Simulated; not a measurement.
The C2–H5 bond of CHF3 (SMILES FC(F)F) is stretched (multiplicity 1, the rest rigid).
Geometry at rest (charge 0, multiplicity 1):
```tsv
atom	x (Å)	y (Å)	z (Å)
F	1.1139	-0.5853	-0.1025
C	0.0064	0.0274	0.3383
F	-1.0586	-0.6859	-0.0532
F	-0.0626	1.2401	-0.2281
H	0.0270	0.1155	1.4248
```

Frozen-core correlation.

Programs: an electronic-structure code. Each number belongs to the level named beside it.

FIC-MRCISD+Q on CASSCF(2,2)/cc-pVTZ, total energies (hartree):

| R (Å) | CASSCF | MRCISD | weight c² of the reference |
|---|---|---|---|
| 1.090 | -336.922715 | -337.719827 | 0.88810 |
| 1.908 | -336.812041 | -337.601462 | 0.88756 |
| 3.489 | -336.755559 | -337.539493 | 0.88859 |

Task: Add the Davidson correction (E_MRCISD − E_CASSCF)(1 − c²)/c² and give the energies above the first point at the three levels.

Result: 
Corrections (hartree): -0.100432, -0.100011, -0.098288. Above the first point (kcal/mol):
- R = 1.908 Å: CASSCF 69.4, MRCISD 74.3, with the correction 74.5
- R = 3.489 Å: CASSCF 104.9, MRCISD 113.2, with the correction 114.5
